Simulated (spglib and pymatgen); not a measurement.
```cif
data_F16Pd4Sr4
_chemical_formula_sum 'Sr4 Pd4 F16'
_space_group_name_H-M_alt 'I4/mcm'
_space_group_IT_number 140
_space_group_name_Hall '-I 4 2c'
_cell_length_a 5.83218
_cell_length_b 5.83218
_cell_length_c 10.66376
_cell_angle_alpha 90.000
_cell_angle_beta 90.000
_cell_angle_gamma 90.000
loop_
_atom_site_label
_atom_site_type_symbol
_atom_site_symmetry_multiplicity
_atom_site_Wyckoff_symbol
_atom_site_fract_x
_atom_site_fract_y
_atom_site_fract_z
_atom_site_occupancy
Sr1 Sr 4 a 0.00000 0.00000 0.25000 1
Pd1 Pd 4 d 0.00000 0.50000 0.00000 1
F1 F 16 l 0.33040 0.16960 0.13227 1
```

Task: How many optical modes are there at Γ, of which symmetry, and which show in IR and Raman spectra?

Result: Point group 4/mmm, 12 atoms in the primitive cell, 36 modes. Γ = 2A1g + 2A2g + B1g + 2B2g + 4Eg + A1u + 4A2u + 3B1u + B2u + 6Eu. Acoustic: A2u + Eu. IR active: 3A2u + 5Eu. Raman active: 2A1g + B1g + 2B2g + 4Eg. Silent: 2A2g + A1u + 3B1u + B2u. (Labels as in phonopy's character tables, standard setting.)

Coordinates from mp-12622 of the Materials Project (computed, not measured). Analysis: spglib and pymatgen, 0.01 Å.
